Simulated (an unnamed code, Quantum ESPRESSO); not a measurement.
# Ta2NOF MXene, 1 layer: response to a perpendicular field, part 4 of 6

Aim: how Ta2NOF MXene, 1 layer screens a field along its normal, and what the field does to its bands.

Quantum ESPRESSO 7.5; plane-wave DFT, PBEsol, GBRV ultrasoft pseudopotentials; geometry and cross-check by the unnamed code with PAW datasets.

So far. Step 6 (Self-consistent run: field 0.1 V/Å): By band count these two levels touch or overlap: there is no gap, and they are no band edges. Step 6 (Self-consistent run: field 0.1 V/Å): The dipole goes from -0.0494 to -0.0235 e Å, 0.2590 e Å per V/Å.

## Step 7: Electrostatic potential

File f1.pot.in:

```
&inputpp
  prefix = 'f1'
  outdir = './out'
  filplot = 'f1.pot.dat'
  plot_num = 11
/
```

Run with:

```bash
OMP_NUM_THREADS=1 mpirun -n 4 pp.x -in f1.pot.in > f1.pot.out
```

Hardware: 4 MPI ranks of Arm Neoverse V2, shared host.

This step gave:

| Property | Result |
| --- | --- |
| slope of the potential above | 0.1000 eV/Å |
| upper vacuum line continued to the top atoms, over the Fermi level | 5.083 eV |
| slope of the potential below | 0.09997 eV/Å |
| lower vacuum line continued to the bottom atoms, over the Fermi level | 4.120 eV |

The slope in the vacuum is 0.100 eV/Å for an applied 0.10 V/Å, as it should be.

## Step 8: Ground state: field 0.2 V/Å

File f2.in:

```
&control
  prefix = 'f2'
  outdir = './out'
  pseudo_dir = './pseudo'
  calculation = 'scf'
  tprnfor = .true.
  tefield = .true.
  dipfield = .true.
/
&system
  ibrav = 0
  nat = 5
  ntyp = 4
  ecutwfc = 40
  ecutrho = 200
  occupations = 'smearing'
  smearing = 'fd'
  degauss = 0.004
  edir = 3
  emaxpos = 0.97
  eopreg = 0.04
  eamp = 0.00388938
/
&electrons
  conv_thr = 1e-09
  mixing_beta = 0.4
  electron_maxstep = 120
  mixing_mode = 'plain'
  startingpot = 'file'
/
ATOMIC_SPECIES
  F   18.9984  f_pbesol_v1.4.uspp.F.UPF
  Ta  180.9479  ta_pbesol_v1.uspp.F.UPF
  N   14.0070  n_pbesol_v1.2.uspp.F.UPF
  O   15.9990  o_pbesol_v1.2.uspp.F.UPF
CELL_PARAMETERS angstrom
  3.16523280261189 -0.00000000000000 0.00000000000000
  -1.58261640130595 2.74117201595371 -0.00000000000000
  0.00000000000000 0.00000000000000 21.75096423340000
ATOMIC_POSITIONS crystal
  F   0.333333333333 0.666666666667 0.384575123116
  Ta  0.666666666667 0.333333333333 0.450021608640
  N   0.000000000000 0.000000000000 0.497929776220
  Ta  0.333333333333 0.666666666667 0.553729455548
  O   0.666666666667 0.333333333333 0.601970452176
K_POINTS automatic
  12 12 1 0 0 0
```

Run with:

```bash
cp -r out/f0.save out/f2.save
OMP_NUM_THREADS=1 mpirun -n 4 pw.x -nk 4 -in f2.in > f2.out
```

Output:

```text
[banner, memory and clock lines left out]
Program PWSCF v.7.5 starts
[...]
number of electrons       =        44.00
     number of Kohn-Sham states=           26
     kinetic-energy cutoff     =      40.0000  Ry
     charge density cutoff     =     200.0000  Ry
[...]
number of k points=    74  Fermi-Dirac smearing, width (Ry)=  0.0040
[...]
Dense  grid:    60947 G-vectors     FFT dimensions: (  27,  27, 192)
[...]
The initial density is read from file :
[...]
negative rho (up, down):  1.908E-01 0.000E+00
[...]
Starting wfcs are   38 randomized atomic wfcs
[...]
negative rho (up, down):  1.907E-01 0.000E+00
[...]
estimated scf accuracy    <       0.10463792 Ry
[...]
negative rho (up, down):  1.908E-01 0.000E+00
[...]
estimated scf accuracy    <       4.58238206 Ry
[...]
negative rho (up, down):  1.907E-01 0.000E+00
[...]
estimated scf accuracy    <       0.00241087 Ry
[...]
negative rho (up, down):  1.907E-01 0.000E+00
[...]
estimated scf accuracy    <       0.00004066 Ry
[...]
negative rho (up, down):  1.907E-01 0.000E+00
[...]
estimated scf accuracy    <       0.00001176 Ry
[...]
negative rho (up, down):  1.907E-01 0.000E+00
[...]
estimated scf accuracy    <       0.00000547 Ry
[...]
negative rho (up, down):  1.907E-01 0.000E+00
[...]
estimated scf accuracy    <       0.00000184 Ry
[...]
negative rho (up, down):  1.907E-01 0.000E+00
[...]
estimated scf accuracy    <       0.00000012 Ry
[...]
negative rho (up, down):  1.907E-01 0.000E+00
[...]
estimated scf accuracy    <       0.00000018 Ry
[...]
negative rho (up, down):  1.907E-01 0.000E+00
[...]
estimated scf accuracy    <          5.7E-09 Ry
[...]
negative rho (up, down):  1.907E-01 0.000E+00
[...]
Computed dipole along edir(3) :
        Dipole                0.0045 Ry au,          0.0113 Debye
        Dipole field          0.0000 Ry au,
        E field amplitude [Ha a.u.]:  3.8894E-03
        Potential amp.        0.3035 Ry
        Total length         39.4592 bohr
[...]
the Fermi energy is     1.7823 ev
!    total energy              =    -384.68564830 Ry
     estimated scf accuracy    <          5.9E-10 Ry
     smearing contrib. (-TS)   =      -0.00086247 Ry
     internal energy E=F+TS    =    -384.68478583 Ry
[...]
one-electron contribution =   -3019.49870994 Ry
     hartree contribution      =    1511.85217607 Ry
     xc contribution           =    -105.91236508 Ry
     ewald contribution        =    1228.87414760 Ry
     electric field correction =      -0.00003447 Ry
     convergence has been achieved in  11 iterations
     negative rho (up, down):  1.907E-01 0.000E+00
[...]
Total force =     0.021116     Total SCF correction =     0.000138
[...]
```

Numbers from this step:

- free energy: -5233.9149 eV
- energy at zero smearing: -5233.9090 eV
- Fermi energy: 1.782 eV
- dipole along the normal: 0.002353 e·Å
- valence top, on the run's zero: 3.094 eV
- conduction bottom, on the run's zero: 1.274 eV

By band count these two levels touch or overlap: there is no gap, and they are no band edges.

The dipole goes from -0.0494 to 0.0024 e Å, 0.2587 e Å per V/Å.

## Step 9: Potential by pp.x

File f2.pot.in:

```
&inputpp
  prefix = 'f2'
  outdir = './out'
  filplot = 'f2.pot.dat'
  plot_num = 11
/
```

Run with:

```bash
OMP_NUM_THREADS=1 mpirun -n 4 pp.x -in f2.pot.in > f2.pot.out
```

Read from the output:

* slope of the potential above: 0.2000 eV/Å
* upper vacuum line continued to the top atoms, over the Fermi level: 5.038 eV
* slope of the potential below: 0.2000 eV/Å
* lower vacuum line continued to the bottom atoms, over the Fermi level: 4.142 eV

The slope in the vacuum is 0.200 eV/Å for an applied 0.20 V/Å, as it should be.

## Step 10: Bands along a path: field 0.2 V/Å

File f2.bands.in:

```
&control
  prefix = 'f2.bands'
  outdir = './out'
  pseudo_dir = './pseudo'
  calculation = 'bands'
  tefield = .true.
  dipfield = .true.
/
&system
  ibrav = 0
  nat = 5
  ntyp = 4
  ecutwfc = 40
  ecutrho = 200
  occupations = 'smearing'
  smearing = 'fd'
  degauss = 0.004
  edir = 3
  emaxpos = 0.97
  eopreg = 0.04
  eamp = 0.00388938
  nbnd = 28
/
&electrons
  conv_thr = 1e-07
  mixing_beta = 0.4
  electron_maxstep = 120
  mixing_mode = 'local-TF'
/
ATOMIC_SPECIES
  F   18.9984  f_pbesol_v1.4.uspp.F.UPF
  Ta  180.9479  ta_pbesol_v1.uspp.F.UPF
  N   14.0070  n_pbesol_v1.2.uspp.F.UPF
  O   15.9990  o_pbesol_v1.2.uspp.F.UPF
CELL_PARAMETERS angstrom
  3.16523280261189 -0.00000000000000 0.00000000000000
  -1.58261640130595 2.74117201595371 -0.00000000000000
  0.00000000000000 0.00000000000000 21.75096423340000
ATOMIC_POSITIONS crystal
  F   0.333333333333 0.666666666667 0.384575123116
  Ta  0.666666666667 0.333333333333 0.450021608640
  N   0.000000000000 0.000000000000 0.497929776220
  Ta  0.333333333333 0.666666666667 0.553729455548
  O   0.666666666667 0.333333333333 0.601970452176
K_POINTS crystal_b
4
  0.0000000000 0.0000000000 0.0000000000 14
  0.5000000000 0.0000000000 0.0000000000 14
  0.3333333333 0.3333333333 0.0000000000 14
  0.0000000000 0.0000000000 0.0000000000 1
```

Run with:

```bash
cp -r out/f2.save out/f2.bands.save
cp out/f2.xml out/f2.bands.xml
OMP_NUM_THREADS=1 mpirun -n 4 pw.x -nk 4 -in f2.bands.in > f2.bands.out
```

Output:

```text
[banner, memory and clock lines left out]
Program PWSCF v.7.5 starts
[citation notice left out]

[...]
bravais-lattice index     =            0
     lattice parameter (alat)  =       5.9814  a.u.
     unit-cell volume          =    1273.5531 (a.u.)^3
     number of atoms/cell      =            5
     number of atomic types    =            4
     number of electrons       =        44.00
     number of Kohn-Sham states=           28
     kinetic-energy cutoff     =      40.0000  Ry
     charge density cutoff     =     200.0000  Ry
     Exchange-correlation= SLA  PW   PSX  PSC
                           (   1   4  10   8   0   0   0)

[...]
PseudoPot. # 1 for F  read from file:
     ./pseudo/f_pbesol_v1.4.uspp.F.UPF
     Pseudo is Ultrasoft, Zval =  7.0
     Generated by new atomic code, or converted to UPF format
     Using radial grid of  799 points,  4 beta functions with:
                l(1) =   0
                l(2) =   0
                l(3) =   1
                l(4) =   1
     Q(r) pseudized with  8 coefficients,  rinner =    0.950   0.950   0.950

     PseudoPot. # 2 for Ta read from file:
     ./pseudo/ta_pbesol_v1.uspp.F.UPF
     Pseudo is Ultrasoft + core correction, Zval = 13.0
     Generated by new atomic code, or converted to UPF format
     Using radial grid of  921 points,  7 beta functions with:
                l(1) =   0
                l(2) =   0
                l(3) =   1
                l(4) =   1
                l(5) =   2
                l(6) =   2
                l(7) =   3
     Q(r) pseudized with  6 coefficients,  rinner =    1.300   1.300   1.300
                                                       1.300   1.300   1.300
                                                       1.300

     PseudoPot. # 3 for N  read from file:
     ./pseudo/n_pbesol_v1.2.uspp.F.UPF
     Pseudo is Ultrasoft + core correction, Zval =  5.0
     Generated by new atomic code, or converted to UPF format
     Using radial grid of  729 points,  4 beta functions with:
                l(1) =   0
                l(2) =   0
                l(3) =   1
                l(4) =   1
     Q(r) pseudized with  8 coefficients,  rinner =    0.900   0.900   0.900

     PseudoPot. # 4 for O  read from file:
     ./pseudo/o_pbesol_v1.2.uspp.F.UPF
     Pseudo is Ultrasoft + core correction, Zval =  6.0
     Generated by new atomic code, or converted to UPF format
     Using radial grid of  737 points,  5 beta functions with:
                l(1) =   0
                l(2) =   0
                l(3) =   1
                l(4) =   1
                l(5) =   2
     Q(r) pseudized with  8 coefficients,  rinner =    0.900   0.900   0.900
                                                       0.900   0.900

     atomic species   valence    mass     pseudopotential
     F                 7.00    18.99840     F ( 1.00)
     Ta               13.00   180.94790     Ta( 1.00)
     N                 5.00    14.00700     N ( 1.00)
     O                 6.00    15.99900     O ( 1.00)

     No symmetry found

[...]
number of k points=    43  Fermi-Dirac smearing, width (Ry)=  0.0040
[...]
Dense  grid:    60947 G-vectors     FFT dimensions: (  27,  27, 192)

     Smooth grid:    43365 G-vectors     FFT dimensions: (  25,  25, 180)

     The potential is recalculated from file :
     ./out/f2.bands.save/charge-density

     negative rho (up, down):  1.907E-01 0.000E+00

     Adding external electric field

     Computed dipole along edir(3) :
        Dipole                0.0045 Ry au,          0.0113 Debye
        Dipole field          0.0000 Ry au,

        E field amplitude [Ha a.u.]:  3.8894E-03
        Potential amp.        0.3035 Ry
        Total length         39.4592 bohr

     Starting wfcs are   38 randomized atomic wfcs

     Band Structure Calculation
     Davidson diagonalization with overlap

     ethr =  2.27E-10,  avg # of iterations = 31.5

     End of band structure calculation

          k = 0.0000 0.0000 0.0000 (  5339 PWs)   bands (ev):

   -67.7304 -67.4665 -34.6033 -34.0551 -34.0551 -33.8944 -33.8202 -33.8202
   -24.0849 -18.1679 -15.5726  -7.6303  -6.2965  -6.2965  -5.4253  -5.1046
    -5.1046  -3.1455  -3.1455  -3.0392   0.2523   0.2523   1.2736   2.7673
     2.8969   3.3689   3.3689   4.1546

          k = 0.0357 0.0206 0.0000 (  5363 PWs)   bands (ev):

   -67.7300 -67.4661 -34.6011 -34.0667 -34.0574 -33.8923 -33.8259 -33.8213
   -24.0825 -18.1552 -15.5737  -7.6146  -6.3077  -6.2849  -5.4066  -5.1307
    -5.1052  -3.2598  -3.1592  -2.9621   0.2186   0.2793   1.2961   2.7818
     2.8831   3.3979   3.4147   4.1472

[...]
```

Hardware: 4 MPI ranks.

Band numbers count within the set of bands kept for display. Electronic bands along the path, in eV, zero at the Fermi level; # counts the bands kept:

| point | #6 | #7 | #8 | #9 | #10 | #11 | #12 | #13 |
| --- | --- | --- | --- | --- | --- | --- | --- | --- |
| Γ | -4.93 | -4.82 | -1.53 | -1.53 | -0.51 | 0.98 | 1.11 | 1.59 |
| halfway | -5.21 | -4.65 | -2.35 | -0.35 | -0.31 | 1.25 | 2.08 | 2.25 |
| M | -5.32 | -5.02 | -2.63 | 1.31 | 1.33 | 1.53 | 2.07 | 3.00 |
| halfway | -5.25 | -4.88 | -2.20 | 0.35 | 0.65 | 1.68 | 2.33 | 2.81 |
| K | -5.15 | -4.91 | -1.02 | -0.70 | -0.28 | 1.88 | 2.14 | 2.93 |
| halfway | -5.25 | -4.62 | -1.87 | -1.48 | 0.78 | 1.83 | 1.84 | 2.00 |
| Γ | -4.93 | -4.82 | -1.53 | -1.53 | -0.51 | 0.98 | 1.11 | 1.59 |

By band count these two levels touch or overlap: there is no gap, and they are no band edges.

Upper empty bands that drop with the field can be states of the vacuum, held by the sawtooth; they depend on the cell's width.

## Step 11: SCF with pw.x: field 0.3 V/Å

f3.in, as its differences from the input of step 8:

```diff
@@ -1,3 +1,3 @@
 &control
-  prefix = 'f2'
+  prefix = 'f3'
   outdir = './out'
@@ -21,3 +21,3 @@
   eopreg = 0.04
-  eamp = 0.00388938
+  eamp = 0.00583407
 /
```

Run with:

```bash
cp -r out/f0.save out/f3.save
OMP_NUM_THREADS=1 mpirun -n 4 pw.x -nk 4 -in f3.in > f3.out
```

Output:

```text
[banner, memory and clock lines left out]
Program PWSCF v.7.5 starts
[...]
number of electrons       =        44.00
     number of Kohn-Sham states=           26
     kinetic-energy cutoff     =      40.0000  Ry
     charge density cutoff     =     200.0000  Ry
[...]
number of k points=    74  Fermi-Dirac smearing, width (Ry)=  0.0040
[...]
Dense  grid:    60947 G-vectors     FFT dimensions: (  27,  27, 192)
[...]
The initial density is read from file :
[...]
negative rho (up, down):  1.908E-01 0.000E+00
[...]
Starting wfcs are   38 randomized atomic wfcs
[...]
negative rho (up, down):  1.907E-01 0.000E+00
[...]
estimated scf accuracy    <       0.23051111 Ry
[...]
negative rho (up, down):  1.907E-01 0.000E+00
[...]
estimated scf accuracy    <       8.02827482 Ry
[...]
negative rho (up, down):  1.907E-01 0.000E+00
[...]
estimated scf accuracy    <       0.01543154 Ry
[...]
negative rho (up, down):  1.907E-01 0.000E+00
[...]
estimated scf accuracy    <       0.00105032 Ry
[...]
negative rho (up, down):  1.907E-01 0.000E+00
[...]
estimated scf accuracy    <       0.00013877 Ry
[...]
negative rho (up, down):  1.907E-01 0.000E+00
[...]
estimated scf accuracy    <       0.00005782 Ry
[...]
negative rho (up, down):  1.907E-01 0.000E+00
[...]
estimated scf accuracy    <       0.00001158 Ry
[...]
negative rho (up, down):  1.907E-01 0.000E+00
[...]
estimated scf accuracy    <       0.00000220 Ry
[...]
negative rho (up, down):  1.907E-01 0.000E+00
[...]
estimated scf accuracy    <       0.00000076 Ry
[...]
negative rho (up, down):  1.907E-01 0.000E+00
[...]
estimated scf accuracy    <       0.00000001 Ry
[...]
negative rho (up, down):  1.907E-01 0.000E+00
[...]
estimated scf accuracy    <          4.3E-09 Ry
[...]
negative rho (up, down):  1.907E-01 0.000E+00
[...]
estimated scf accuracy    <          1.9E-09 Ry
[...]
negative rho (up, down):  1.907E-01 0.000E+00
[...]
Computed dipole along edir(3) :
        Dipole                0.0535 Ry au,          0.1360 Debye
        Dipole field          0.0005 Ry au,
        E field amplitude [Ha a.u.]:  5.8341E-03
        Potential amp.        0.4188 Ry
        Total length         39.4592 bohr
[...]
the Fermi energy is     1.7959 ev
!    total energy              =    -384.68576115 Ry
     estimated scf accuracy    <          5.5E-11 Ry
     smearing contrib. (-TS)   =      -0.00086558 Ry
     internal energy E=F+TS    =    -384.68489557 Ry
[...]
one-electron contribution =   -3019.50796250 Ry
     hartree contribution      =    1511.86199952 Ry
     xc contribution           =    -105.91248432 Ry
     ewald contribution        =    1228.87414760 Ry
     electric field correction =      -0.00059587 Ry
     convergence has been achieved in  13 iterations
     negative rho (up, down):  1.907E-01 0.000E+00
[...]
Total force =     0.021770     Total SCF correction =     0.000048
[...]
```

Numbers from this step:

| Item | Value |
| --- | --- |
| free energy | -5233.9164 eV |
| energy at zero smearing | -5233.9105 eV |
| Fermi energy | 1.796 eV |
| dipole along the normal | 0.02831 e·Å |
| valence top, on the run's zero | 3.110 eV |
| conduction bottom, on the run's zero | 1.284 eV |

By band count these two levels touch or overlap: there is no gap, and they are no band edges.

The dipole goes from -0.0494 to 0.0283 e Å, 0.2590 e Å per V/Å.

## Step 12: Electrostatic potential

File f3.pot.in:

```
&inputpp
  prefix = 'f3'
  outdir = './out'
  filplot = 'f3.pot.dat'
  plot_num = 11
/
```

Run with:

```bash
OMP_NUM_THREADS=1 mpirun -n 4 pp.x -in f3.pot.in > f3.pot.out
```

Hardware: 4 MPI ranks.

Numbers from this step:

```
slope of the potential above                                          : 0.3000 eV/Å
upper vacuum line continued to the top atoms, over the Fermi level    : 4.993 eV
slope of the potential below                                          : 0.3000 eV/Å
lower vacuum line continued to the bottom atoms, over the Fermi level : 4.165 eV
```

The slope in the vacuum is 0.300 eV/Å for an applied 0.30 V/Å, as it should be.

Each curve counts from the Fermi level of its own run.

The runs together. Potential energy against z:

| z (Å) | potential at 0 V/Å (eV) | potential at 0.1 V/Å (eV) | potential at 0.2 V/Å (eV) | potential at 0.3 V/Å (eV) |
| --- | --- | --- | --- | --- |
| 0 | 4.36 | 3.95 | 3.54 | 3.14 |
| 1 | 4.10 | 3.38 | 2.67 | 1.96 |
| 2 | 4.10 | 3.48 | 2.87 | 2.26 |
| 3 | 4.10 | 3.58 | 3.07 | 2.56 |
| 4 | 4.10 | 3.68 | 3.27 | 2.86 |
| 5 | 4.10 | 3.78 | 3.47 | 3.15 |
| 6 | 4.10 | 3.88 | 3.66 | 3.45 |
| 7 | 4.00 | 3.88 | 3.77 | 3.65 |
| 8 | -1.51 | -1.55 | -1.59 | -1.64 |
| 9 | -6.71 | -6.72 | -6.73 | -6.74 |
| 10 | -9.15 | -9.15 | -9.14 | -9.14 |
| 11 | -12.5 | -12.5 | -12.5 | -12.5 |
| 12 | -8.96 | -8.96 | -8.95 | -8.95 |
| 13 | -10.8 | -10.8 | -10.8 | -10.8 |
| 14 | 4.17 | 4.23 | 4.29 | 4.34 |
| 15 | 5.10 | 5.25 | 5.40 | 5.54 |
| 16 | 5.13 | 5.37 | 5.62 | 5.86 |
| 17 | 5.13 | 5.47 | 5.82 | 6.17 |
| 18 | 5.13 | 5.57 | 6.02 | 6.47 |
| 19 | 5.13 | 5.67 | 6.22 | 6.77 |
| 20 | 5.13 | 5.77 | 6.42 | 7.07 |
| 21 | 5.13 | 5.87 | 6.62 | 7.37 |

[end of part 4 of 6]

[Logs are printed without paths, hosts, clocks, repeated set-up lines and the standing remarks that a program may print on its own settings, such as how far it seeks lower states.]

[Hosts, paths, dates, database ids (printed as entryN), source tags and the programs' standing remarks are cut or masked in the printed files.]

[Maps of the electrostatic potential energy from the unnamed code leave out the sawtooth potential of an applied field or a dipole correction, so their vacuum need not be flat; planar profiles and work functions include it.]
